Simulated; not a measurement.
# Is the response still linear at 0.5 V/Å? 1T-ZnBrI bilayer, like faces together

The dipole of a slab grows in proportion to a weak field along its normal. Does the weak-field slope carry to a strong field?

How it was computed: unnamed code, plane waves with PAW datasets (the program's set soft_2), r2SCAN-D4; atoms held at their relaxed places, 18 Å of vacuum, dipole correction, cell area 13.26 Å², 18×18 k-points, smearing 0.02585 eV. Without field the slab has a gap of 2.54 eV.

```tsv
run	field (V/Å)	dipole (e·Å)
run 1	−0.10	−0.07085
run 2	0.00	0.00017
run 3	0.10	0.07119
run 4	0.50	?
```

**Question.** What value belongs in the row marked “?”, and how far can the other rows tell?

A least-squares line through the 3 rows shown has slope 0.710200 and intercept 0.000170; no row lies more than 0.00001 e·Å off it. A perfect conductor with that slope would be 180.95 × 0.71020 / 13.26 = 9.69 Å thick. At 0.50 it gives 0.710200 × 0.50 + 0.000170 = 0.35527 e·Å, beyond the rows fitted. Rounding and scatter of the rows alone allow about ±0.00002 e·Å there.

The run itself gives 0.35580 e·Å: a miss of +0.00053 e·Å. That is under 1 % of the induced dipole, so the response is still linear.

Caveats: Ions are held, so this is the electronic response. Of the series that stay linear within 1 %, this collection keeps about one in seven, and it keeps all that bend. In the strongest field, at least, the program warns that the far vacuum lies low against the Fermi level, so charge may spill into it, by an amount that depends on the cell's height. Spin-orbit coupling is left out, which changes the bands of elements this heavy.

Measured cost of this study's runs, whether or not they are used above (r2SCAN-D4, ZnIBr, 6 atoms, cutoff 500 eV), all on 4 threads of Intel Xeon Platinum 8375C at 2.90GHz (Ice Lake), shared host:

| run | k-mesh | runs | wall time |
| --- | --- | --- | --- |
| cell relaxation | 12×12×1 | 1 | 4.1 min |
| SCF, bands and DOS | 18×18×1 | 2 | 68 to 79 s each |
| SCF and bands | 18×18×1 | 3 | 55 to 75 s each |
| relaxation of atoms | 12×12×1 | 2 | 84 to 87 s each |

[Logs are printed without paths, hosts, clocks, repeated set-up lines and the standing remarks that a program may print on its own settings, such as how far it seeks lower states.]
